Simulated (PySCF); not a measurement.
Gas-phase reaction: GaH + C3H8 = Ga(CH3)3

Method: PySCF energies plus ideal-gas RRHO corrections (1 bar). † marks an energy on the PBE0/def2-TZVP geometry and frequencies; other levels use their own. MP2 and CCSD(T) freeze the core. All species are closed-shell singlets. Ga: all electrons, no relativistic terms. Methyl groups turn as free rotors in Ga(CH3)3. GaH: computed as isolated molecules; such fragments, hydroxides, amides, oligomers or adducts are transient or little studied in the gas. MP2 isn't extrapolated to the basis-set limit; its ΔH°(298 K) is -126.7 kJ in def2-SVP and -163.7 kJ in def2-TZVPP. CCSD(T) isn't extrapolated to the basis-set limit. The harmonic model lacks anharmonicity and excited electronic states, which grow with temperature; levels with a mode under 35 cm⁻¹ are left out. Internal rotation in C3H8 is treated as a harmonic vibration of one conformer, which makes the entropy rough.

```json
[
 {"level": "BLYP/def2-TZVP†", "ΔE electronic, kJ": "-87", "ΔH°(298 K), kJ": "-91", "ΔS°(298 K), J/K": "-112", "ΔG°(600 K), kJ": "-25"},
 {"level": "CCSD(T)/def2-SVP†", "ΔE electronic, kJ": "-94", "ΔH°(298 K), kJ": "-98", "ΔS°(298 K), J/K": "-112", "ΔG°(600 K), kJ": "-32"},
 {"level": "HF/def2-TZVP†", "ΔE electronic, kJ": "-78", "ΔH°(298 K), kJ": "-81", "ΔS°(298 K), J/K": "-112", "ΔG°(600 K), kJ": "-16"},
 {"level": "MP2/def2-TZVPP†", "ΔE electronic, kJ": "-160", "ΔH°(298 K), kJ": "-164", "ΔS°(298 K), J/K": "-112", "ΔG°(600 K), kJ": "-98"},
 {"level": "PBE/def2-SVP", "ΔE electronic, kJ": "-104", "ΔH°(298 K), kJ": "-108", "ΔS°(298 K), J/K": "-110", "ΔG°(600 K), kJ": "-43"},
 {"level": "PBE/def2-TZVP†", "ΔE electronic, kJ": "-117", "ΔH°(298 K), kJ": "-120", "ΔS°(298 K), J/K": "-112", "ΔG°(600 K), kJ": "-55"},
 {"level": "PBE0/def2-SVP†", "ΔE electronic, kJ": "-112", "ΔH°(298 K), kJ": "-115", "ΔS°(298 K), J/K": "-112", "ΔG°(600 K), kJ": "-49"},
 {"level": "r2SCAN/def2-TZVP†", "ΔE electronic, kJ": "-140", "ΔH°(298 K), kJ": "-144", "ΔS°(298 K), J/K": "-112", "ΔG°(600 K), kJ": "-78"},
 {"level": "LDA/def2-TZVP†", "ΔE electronic, kJ": "-149", "ΔH°(298 K), kJ": "-152", "ΔS°(298 K), J/K": "-112", "ΔG°(600 K), kJ": "-86"},
 {"level": "ωB97X-V/def2-TZVP†", "ΔE electronic, kJ": "-128", "ΔH°(298 K), kJ": "-131", "ΔS°(298 K), J/K": "-112", "ΔG°(600 K), kJ": "-66"}
]
```
ΔH° is lowest at MP2/def2-TZVPP† and highest at HF/def2-TZVP†. No reference value is set beside these.
